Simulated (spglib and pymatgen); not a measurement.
Space group I-4m2 (No. 119); a = b = 7.115 Å, c = 6.237 Å, α = β = γ = 90.00°

```tsv
atom	site	symmetry	x	y	z
Ca	2a	-4m2	0.0000	0.0000	0.0000
Zr	2d	-4m2	0.5000	0.0000	0.2500
V	2c	-4m2	0.0000	0.5000	0.2500
V	2b	-4m2	0.0000	0.0000	0.5000
O	8i	.m.	0.0000	0.3219	0.0592
O	8i	.m.	0.1968	0.0000	0.3336
```

Problem. Treat the ions as point charges Ca +2, Zr +4, V +5, O -2: what are the Madelung potentials and the lattice sum per formula unit?

Solution. Ewald energy -574.21 eV per CaZrV2O8 (-55403 kJ/mol). Potentials: Ca (2a) -24.69 V, Zr (2d) -41.17 V, V (2c) -51.80 V, V (2b) -52.27 V, O (8i at 0.000, 0.322, 0.059) 25.75 V, O (8i at 0.197, 0.000, 0.334) 26.00 V (zero of potential: the cell average). This is the point-charge term alone, without repulsion, polarisation or covalency.

Coordinates from mp-1226968 of the Materials Project (computed, not measured). Worked out with spglib and pymatgen to 0.01 Å.
